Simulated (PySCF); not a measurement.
Gas-phase reaction: 2 Si₂O₂ + H₂ → 2 SiO₂ + 2 SiH

Energies from PySCF (xtb for GFN2), thermal terms from the rigid-rotor harmonic-oscillator model, ideal gas at 1 bar. † marks an energy on the PBE0/def2-TZVP geometry and frequencies; other levels use their own. 6-31G* has spherical d functions here. Open shells (unrestricted): SiH (multiplicity 2, electronic degeneracy 4); the rest are closed-shell singlets. GFN2 has no spin-polarisation term. Spin-orbit splitting is ignored; it lowers the true energy and changes the entropy of SiH. B3LYP is the form with VWN-RPA correlation. Si₂O₂: computed as isolated molecules; such fragments, hydroxides, amides, oligomers or adducts are transient or little studied in the gas. The harmonic model lacks anharmonicity and excited electronic states, which grow with temperature; levels with a mode under 35 cm⁻¹ are left out.

```
level              ΔE electronic, kJ  ΔH°(298 K), kJ  ΔS°(298 K), J/K  ΔG°(1400 K), kJ
-----------------  -----------------  --------------  ---------------  ---------------
B3LYP/6-31G*                     990             984              188              727
B3LYP/def2-TZVP†                 975             969              188              712
BLYP/def2-TZVP†                  912             906              188              648
GFN2-xTB                         332             336              172              108
HF/6-31G*                        989             983              189              723
HF/def2-TZVP†                    987             981              188              723
M06-2X/def2-TZVP†               1095            1088              188              831
PBE0/def2-QZVP†                 1015            1009              188              751
PBE0/def2-SVP†                   991             985              188              728
PBE0/def2-TZVP                  1012            1005              188              748
```
ΔH° is lowest at GFN2-xTB and highest at M06-2X/def2-TZVP†. No reference value is set beside these.
